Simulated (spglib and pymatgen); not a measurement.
Film: LaAsS, Pnma (No. 62), a = 17.7883 Å, b = 3.9773 Å, c = 4.0749 Å, α = β = γ = 90.00°.

Substrate: Pt, Fm-3m (No. 225), a = b = c = 3.9432 Å, α = β = γ = 90.00°; face (001).

Problem. Find a small coincidence cell for low-index faces of LaAsS on Pt (001), and its misfit.

Solution. Several could match; the one computed here: lattice matching after Zur and McGill, cells up to 250 Å², about 3 % in length and 1 % in angle, strain as put on the film; geometry alone, chemistry at the interface ignored.

```csv
film face,film meshes,substrate meshes,area (Å²),side 1 (Å),side 2 (Å),angle (°),strain 1 (%),strain 2 (%)
(100),4,8,62.2,7.89,8.82,63.4,-0.9,-2.8
(010),none,–,–,–,–,–,–,–
(001),2,18,139.9,3.94,35.49,90.0,-0.9,-0.2
(110),3,30,233.2,12.47,18.70,90.0,+2.0,+2.6
```

Pt: Coordinates from mp-126 of the Materials Project (computed, not measured).

The structure is the DFT-relaxed one (GGA, GGA+U or r2SCAN) of Materials Project entry mp-1103471. By spglib and pymatgen, symprec 0.01 Å.
